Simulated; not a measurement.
A self-consistent single point of LaH3 (I4/mmm, 4 atoms in the cell) with the unnamed code.

Level of theory: PBE0, default PAW files made with PBE (plane waves; the unnamed code).

```yaml
crystal:
  lattice:
    - [-1.89171, 1.89171, 3.07970]
    - [1.89171, -1.89171, 3.07970]
    - [1.89171, 1.89171, -3.07970]
  atoms:
    - { symbol: La, position: [0.00000, 0.00000, 0.00000] }
    - { symbol: H, position: [0.75000, 0.25000, 0.50000] }
    - { symbol: H, position: [0.25000, 0.75000, 0.50000] }
    - { symbol: H, position: [0.50000, 0.50000, 0.00000] }
```

Reference input (self-consistent single point, DFT, HSE06, plane waves, default PAW files made with PBE): basis.ecutwfc = 30.9 Ry; kpoints.mp_grid.grid = 8 8 8; hamiltonian.xc = hse06; hamiltonian.pseudopotentials = {kind: paw} (the program's default PAW files); scf.occupations.method = gaussian; scf.occupations.width = 0.0015 Ry. This run's input differs from it in these lines:

Input for the unnamed code:
```diff
@@ -15,3 +15,3 @@
 hamiltonian:
-  xc: hse06
+  xc: pbe0
   pseudopotentials: { kind: paw }
```

Output (repeated stretches shortened):

```
   [... inner SCF lines left out ...]
SCF 1 stopped early in 3 iterations: F = -6299.976144 eV  dr2 = 1.93e-5
Functional: x = 0.75 pbe(κ = 0.804, μ = 0.2195149727645171) + 0.25 exact, c = pbe(β = 0.06672455060314922)
Exchange kernel: α = 0.2500, full range, Wigner–Seitz truncation, v(0) = 27677.8593 eV·Å³, q-mesh 8×8×8, nearest image of the exchange supercell L = 30.27 Å, …
SCF 2 stopped early in 7 iterations: F = -6303.753396 eV  dr2 = 2.16e-6
hybrid outer 1: dexx = +2.114e-2 eV, tail = 7.18e-5 eV
Exchange kernel: α = 0.2500, full range, Wigner–Seitz truncation, v(0) = 27677.8593 eV·Å³, q-mesh 8×8×8, nearest image of the exchange supercell L = 30.27 Å, …
SCF 3 converged in 4 iterations: F = -6303.753448 eV  dr2 = 6.01e-9
hybrid outer 2: dexx = +2.055e-6 eV, tail = 7.66e-8 eV, Δε = 5.35e-3 eV (about 2.37e-4 eV left of the loop's levels)
hybrid SCF converged: 2 outer / 11 inner (+3 warm-up), last move |dexx| = 2.05e-6 eV, tail = 7.66e-8 eV
Stability not checked (fock_operator)
Free energy (F): -6303.753448 eV
Frozen-core exchange: fock
Internal energy: -6303.753448 eV  (E = F + TS)
E sigma→0 (E₀):  -6303.753448 eV
Fermi energy:    9.899328 eV
--- Forces (eV/Å), atoms counted from 1 ---
  atom   1  La    -0.00000000     0.00000000     0.00000000
   [... zero for the other atoms too ...]
--- Stress (GPa, compression-positive) ---
       -1.861586      -0.000000      -0.000000
       -0.000000      -1.861586      -0.000000
        0.000000      -0.000000      -2.573667
  P = ⅓ Tr σ = -2.0989 GPa (-20.989 kbar)
  The stress holds the Pulay correction. Without it, at fixed plane waves, as pw.x and ABINIT print it: P = -2.2000 GPa
```

The run converged, with 14 iterations in all over 3 SCF loops. Against the reference run the pressure goes from -2.21 to -2.10 GPa and the gap on the mesh goes from 1.006 to 1.666 eV.

The starting cell comes from a database of computed structures (which also holds hypothetical and non-ambient phases and stackings), without a prior relaxation at this level. Its lattice was rescaled by a random factor within 2.5 % of one. The unnamed code's pressure includes its estimate of the finite-basis (Pulay) stress.

Cost on one core of a shared machine: roughly 2 min.
